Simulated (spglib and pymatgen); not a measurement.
Simulated powder pattern, Cu Kα1, λ = 1.54056 Å (kinematic, ideal powder, no thermal factors, no anomalous dispersion; the 14 strongest lines at most, above 1 %, up to 2θ = 90°):

```tsv
2θ (°)	I/Imax (%)
20.35	48
20.41	23
26.78	100
26.86	98
26.87	98
39.88	36
39.90	71
40.76	19
40.84	19
40.86	19
41.38	29
50.69	31
50.89	59
64.00	25
```

Problem. To which candidate does the pattern belong?
A) SrLiAl3N4, P-1 (No. 2), a = 5.8849 Å, b = 7.5308 Å, c = 9.9985 Å, α = 83.58°, β = 76.82°, γ = 79.55°
B) SrLiFeF6, P2₁/c (No. 14), a = 5.3731 Å, b = 8.9229 Å, c = 10.3854 Å, α = γ = 90.00°, β = 92.17°
C) SrLiAlF6, P2₁/c (No. 14), a = 5.0400 Å, b = 8.6970 Å, c = 10.2495 Å, α = γ = 90.00°, β = 90.18°
D) Rb2LiAlF6, Fm-3m (No. 225), a = b = c = 8.2279 Å, α = β = γ = 90.00°

Solution. C, SrLiAlF6, P2₁/c (No. 14), a = 5.0400 Å, b = 8.6970 Å, c = 10.2495 Å, α = γ = 90.00°, β = 90.18°

Other candidates: SrLiAl3N4, DFT-relaxed, Materials Project mp-1020627; Rb2LiAlF6, DFT-relaxed, Materials Project mp-1113747; SrLiFeF6, DFT-relaxed, Materials Project mp-559277.

Structure: Materials Project mp-1195827, relaxed with DFT. (spglib and pymatgen; tolerance 0.01 Å.)
